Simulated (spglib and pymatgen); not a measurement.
Cs₂KAsI₆ in Fm-3m

Space group Fm-3m (No. 225); a = b = c = 12.567 Å, α = β = γ = 90.00°

| atom | site | symmetry | x | y | z |
|---|---|---|---|---|---|
| K | 4b | m-3m | 0.5000 | 0.5000 | 0.5000 |
| Cs | 8c | -43m | 0.2500 | 0.2500 | 0.2500 |
| As | 4a | m-3m | 0.0000 | 0.0000 | 0.0000 |
| I | 24e | 4m.m | 0.0000 | 0.0000 | 0.2293 |

Problem. Decompose the zone-centre vibrations into irreducible representations and say which are IR or Raman active.

Solution. Point group m-3m, 10 atoms in the primitive cell, 30 modes. Γ = A1g + Eg + T1g + 2T2g + 5T1u + T2u. Acoustic: T1u. IR active: 4T1u. Raman active: A1g + Eg + 2T2g. Silent: T1g + T2u. (Labels as in phonopy's character tables, standard setting.)

Coordinates from mp-1112793 of the Materials Project (computed, not measured). (spglib and pymatgen; tolerance 0.01 Å.)
